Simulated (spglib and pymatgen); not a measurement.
```xyz
10
Lattice="-2.8062 2.8062 4.0300 2.8062 -2.8062 4.0300 2.8062 2.8062 -4.0300" Properties=species:S:1:pos:R:3 pbc="T T T"
Sr     2.8062     0.0000     2.0150
Sr     0.0000     2.8062     2.0150
Ni     0.0000     0.0000     0.0000
Mo     0.0000     0.0000     4.0300
O      0.0000     0.0000     2.0813
O      0.0000     0.0000     5.9787
O      3.9332     1.2213     0.0000
O     -1.1270     1.5850     4.0300
O      1.2213     1.6793     0.0000
O      1.5850     1.1270     4.0300
```

**Question.** Reduce this cell to its standard setting and name the space group.

**Answer.** Tetragonal, point group 4/m, Pearson symbol tI20; the primitive cell holds 10 atoms. Sites, in one of the equivalent choices of origin:

Space group I4/m (No. 87); a = b = 5.612 Å, c = 8.060 Å, α = β = γ = 90.00°

```
atom  site  symmetry       x       y       z
----  ----  --------  ------  ------  ------
Sr      4d      -4..  0.0000  0.5000  0.2500
Ni      2a     4/m..  0.0000  0.0000  0.0000
Mo      2b     4/m..  0.0000  0.0000  0.5000
O       4e       4..  0.0000  0.0000  0.2582
O       8h       m..  0.2176  0.2992  0.0000
```

Structure: Materials Project mp-18940, relaxed with DFT. Analysis: spglib and pymatgen, 0.01 Å.
